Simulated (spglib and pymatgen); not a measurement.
```
CELL_PARAMETERS angstrom
     -2.27462     3.67151     3.71536
      2.27462    -3.67151     3.71536
      2.27462     3.67151    -3.71536
ATOMIC_POSITIONS crystal
  Ca 0.19732 0.44732 0.75000
  Ca 0.80268 0.55268 0.25000
  Zn 0.77233 0.83651 0.93582
  Zn 0.22767 0.16349 0.06418
  Zn 0.40069 0.83651 0.56418
  Zn 0.59931 0.16349 0.43582
```

Problem. Compute the reciprocal basis b1, b2, b3 (a_i·b_j = 2π δ_ij).

Solution. rows in 1/Å:
```
0.0000  0.8557  0.8456
1.3811  0.0000  0.8456
1.3811  0.8557  0.0000
```

Zone volume 1.999 Å⁻³.

Problem. Reduce the Γ-centred 9×9×9 Monkhorst–Pack mesh by symmetry and time reversal: how many points are left?

Solution. 125 of 729.

The structure is the DFT-relaxed one (GGA, GGA+U or r2SCAN) of Materials Project entry mp-1725. Analysis: spglib and pymatgen, 0.01 Å.
